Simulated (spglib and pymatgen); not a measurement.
```yaml
crystal:
  lattice:
    - [0.00000, 4.55295, 4.55295]
    - [4.55295, 0.00000, 4.55295]
    - [4.55295, 4.55295, 0.00000]
  atoms:
    - { symbol: Cs, position: [0.75000, 0.75000, 0.75000] }
    - { symbol: Cs, position: [0.25000, 0.25000, 0.25000] }
    - { symbol: Li, position: [0.50000, 0.50000, 0.50000] }
    - { symbol: Ce, position: [0.00000, 0.00000, 0.00000] }
    - { symbol: F, position: [0.74587, 0.25413, 0.25413] }
    - { symbol: F, position: [0.25413, 0.74587, 0.74587] }
    - { symbol: F, position: [0.25413, 0.74587, 0.25413] }
    - { symbol: F, position: [0.74587, 0.25413, 0.74587] }
    - { symbol: F, position: [0.25413, 0.25413, 0.74587] }
    - { symbol: F, position: [0.74587, 0.74587, 0.25413] }
```

Question: Give the reciprocal lattice vectors (with 2π) and the volume of the Brillouin zone.

Answer: rows in 1/Å:
```
-0.6900   0.6900   0.6900
 0.6900  -0.6900   0.6900
 0.6900   0.6900  -0.6900
```

Zone volume 1.314 Å⁻³.

Question: Reduce the Γ-centred 8×8×8 Monkhorst–Pack mesh by symmetry and time reversal: how many points are left?

Answer: 29 of 512.

Coordinates from mp-1110975 of the Materials Project (computed, not measured). Analysis: spglib and pymatgen, 0.01 Å.
